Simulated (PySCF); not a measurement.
Gas-phase reaction: SnH2F2 + SnH3Cl ⇌ SnH4 + SnHCl + 2 F

Method: PySCF energies (xtb for GFN2) plus ideal-gas RRHO corrections (1 bar). † marks an energy on the PBE0/def2-TZVP geometry and frequencies; other levels use their own. MP2 and CCSD(T) freeze the core. Open shells (unrestricted): F (multiplicity 2, electronic degeneracy 6); the rest are closed-shell singlets. GFN2 has no spin-polarisation term. Spin-orbit splitting is ignored; it lowers the true energy and changes the entropy of F. B3LYP is the form with VWN-RPA correlation. Sn: scalar-relativistic def2 core potential, no spin-orbit coupling. SnH2F2, SnH3Cl, SnHCl: computed as isolated molecules; such fragments, hydroxides, amides, oligomers or adducts are transient or little studied in the gas. MP2 isn't extrapolated to the basis-set limit; its ΔH°(298 K) is 819.0 kJ in def2-SVP and 855.1 kJ in def2-TZVPP. CCSD(T) isn't extrapolated to the basis-set limit; its ΔH°(298 K) is 747.5 kJ in def2-SVP and 798.4 kJ in def2-TZVPP. The harmonic model lacks anharmonicity and excited electronic states, which grow with temperature; levels with a mode under 35 cm⁻¹ are left out.

```csv
level,"ΔE electronic, kJ","ΔH°(298 K), kJ","ΔS°(298 K), J/K","ΔG°(800 K), kJ"
B3LYP/def2-TZVP†,796,786,255,581
CCSD(T)/def2-SVP†,758,748,255,543
GFN2-xTB,586,586,240,395
HF/def2-TZVP†,568,558,255,353
M06-2X/def2-TZVP†,857,847,255,642
MP2/def2-SVP†,829,819,255,614
PBE/def2-SVP,827,817,254,614
PBE0/def2-SVP†,776,766,255,561
r2SCAN/def2-TZVP†,835,824,255,620
```
ΔH° is lowest at HF/def2-TZVP† and highest at M06-2X/def2-TZVP†. No reference value is set beside these.
